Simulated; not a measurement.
Convergence test for LaRh₂Sb₂ (P1, 5 atoms in the cell)

```
CELL_PARAMETERS angstrom
     -2.21176     2.21176     7.27201
      2.21176    -2.21176     7.27201
      2.21176     2.21176    -7.27201
ATOMIC_POSITIONS crystal
  La 0.00978 0.98193 0.99355
  Rh 0.76140 0.26553 0.51437
  Rh 0.23441 0.76798 0.49578
  Sb 0.35075 0.32519 0.97999
  Sb 0.64366 0.65936 0.01631
```

Method: PBE (plane waves, PAW).

The starting cell was generated: these elements placed on a structure prototype, without a prior relaxation; it need not be a known phase or ordering of this composition. Its atoms were displaced at random. Spin polarisation is off. In the base run, with a pressure of about -8 GPa the cell is away from its equilibrium volume at this level. In the base run, forces exceed 1 eV/Å. The program's pressure includes its estimate of the finite-basis (Pulay) stress.

Held fixed: basis.ecutwfc = 420 eV; hamiltonian.xc = pbe; hamiltonian.pseudopotentials = {kind: paw} (the program's default PAW files); scf.occupations.method = gaussian; scf.occupations.width = 0.272 eV.

ΔF is the free energy per atom less that of the last row (9 9 12).

```csv
kpoints.mp_grid.grid,ΔF (meV/atom),pressure (GPa),largest force (eV/Å),k-points,iterations
1 1 1,771.5,-5.70,1.683,1,11
2 2 2,-42.5,-8.82,1.749,8,8
2 2 3,21.5,-7.91,1.802,8,8
3 3 3,-3.9,-8.17,1.810,14,8
3 3 4,-2.2,-8.20,1.935,19,8
4 4 5,1.11,-8.20,1.889,42,8
5 5 6,-0.29,-8.24,1.904,76,8
5 5 7,0.25,-8.22,1.902,88,8
6 6 9,-0.16,-8.23,1.898,164,8
8 8 10,0.02,-8.22,1.898,324,8
9 9 12,0.00,-8.23,1.899,487,8
```

Pressure within 1 GPa of the last row: from kpoints.mp_grid.grid = 2 2 2 on; the one before it is off by 2.5 GPa. The value it settles on is -8.2 GPa at this level of theory and with the other settings as held.

Largest force within 0.02 eV/Å of the last row: from kpoints.mp_grid.grid = 4 4 5 on; the one before it is off by 0.036 eV/Å. The value it settles on is 1.899 eV/Å at this level of theory and with the other settings as held.

Keys are those of the program.
